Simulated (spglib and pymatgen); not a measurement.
Simulated powder pattern, Cu Kα, λ = 1.54184 Å (kinematic, ideal powder, no thermal factors, no anomalous dispersion; the 14 strongest lines at most, above 1 %, up to 2θ = 90°):

| 2θ (°) | I/Imax (%) |
|---|---|
| 10.65 | 24 |
| 21.39 | 53 |
| 22.10 | 38 |
| 26.87 | 73 |
| 27.44 | 100 |
| 31.59 | 20 |
| 32.45 | 21 |
| 34.47 | 44 |
| 36.30 | 20 |
| 41.09 | 13 |
| 45.92 | 23 |
| 46.73 | 16 |
| 48.16 | 22 |
| 49.55 | 13 |

To which candidate does the pattern belong?
A) FeTeO3F, P2₁/c (No. 14), a = 5.1489 Å, b = 5.1815 Å, c = 12.9096 Å, α = γ = 90.00°, β = 105.77°
B) Te2H2O3F4, Fdd2 (No. 43), a = 11.7727 Å, b = 20.9662 Å, c = 4.8801 Å, α = β = γ = 90.00°
C) InTeO3F, P2₁/c (No. 14), a = 8.3142 Å, b = 5.5182 Å, c = 8.0511 Å, α = γ = 90.00°, β = 92.34°

C, InTeO3F, P2₁/c (No. 14), a = 8.3142 Å, b = 5.5182 Å, c = 8.0511 Å, α = γ = 90.00°, β = 92.34°

Other candidates: Te2H2O3F4, DFT-relaxed, Materials Project mp-1191341; FeTeO3F, DFT-relaxed, Materials Project mp-558502.

Structure: Materials Project mp-510727, relaxed with DFT. By spglib and pymatgen, symprec 0.01 Å.
